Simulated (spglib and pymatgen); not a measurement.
Simulated powder pattern, Fe Kα, λ = 1.93735 Å (kinematic, ideal powder, no thermal factors, no anomalous dispersion; the 14 strongest lines at most, above 1 %, up to 2θ = 90°):

```json
[
 {"2θ (°)": "26.08", "I/Imax (%)": "7.8"},
 {"2θ (°)": "30.71", "I/Imax (%)": "29"},
 {"2θ (°)": "38.43", "I/Imax (%)": "100"},
 {"2θ (°)": "48.99", "I/Imax (%)": "8.8"},
 {"2θ (°)": "49.04", "I/Imax (%)": "56"},
 {"2θ (°)": "53.64", "I/Imax (%)": "15"},
 {"2θ (°)": "56.38", "I/Imax (%)": "6.3"},
 {"2θ (°)": "58.99", "I/Imax (%)": "5.3"},
 {"2θ (°)": "63.97", "I/Imax (%)": "24"},
 {"2θ (°)": "71.84", "I/Imax (%)": "3.2"},
 {"2θ (°)": "75.59", "I/Imax (%)": "2.9"},
 {"2θ (°)": "75.62", "I/Imax (%)": "34"},
 {"2θ (°)": "80.17", "I/Imax (%)": "5.0"},
 {"2θ (°)": "84.58", "I/Imax (%)": "24"}
]
```

**Question.** Pick the candidate that matches the pattern.
A) EuCuP, P6₃/mmc (No. 194), a = b = 4.0394 Å, c = 8.2894 Å, α = β = 90.00°, γ = 120.00°
B) EuAgBi, P6₃/mmc (No. 194), a = b = 4.8948 Å, c = 8.3251 Å, α = β = 90.00°, γ = 120.00°
C) Eu4Bi2O, I4/mmm (No. 139), a = b = 4.9342 Å, c = 17.1434 Å, α = β = γ = 90.00°
D) EuCuBi, P6₃/mmc (No. 194), a = b = 4.6681 Å, c = 8.5873 Å, α = β = 90.00°, γ = 120.00°

**Answer.** D, EuCuBi, P6₃/mmc (No. 194), a = b = 4.6681 Å, c = 8.5873 Å, α = β = 90.00°, γ = 120.00°

Other candidates: Eu4Bi2O, DFT-relaxed, Materials Project mp-1078184; EuCuP, DFT-relaxed, Materials Project mp-21373; EuAgBi, DFT-relaxed, Materials Project mp-23378.

Structure: Materials Project mp-635456, relaxed with DFT. Worked out with spglib and pymatgen to 0.01 Å.
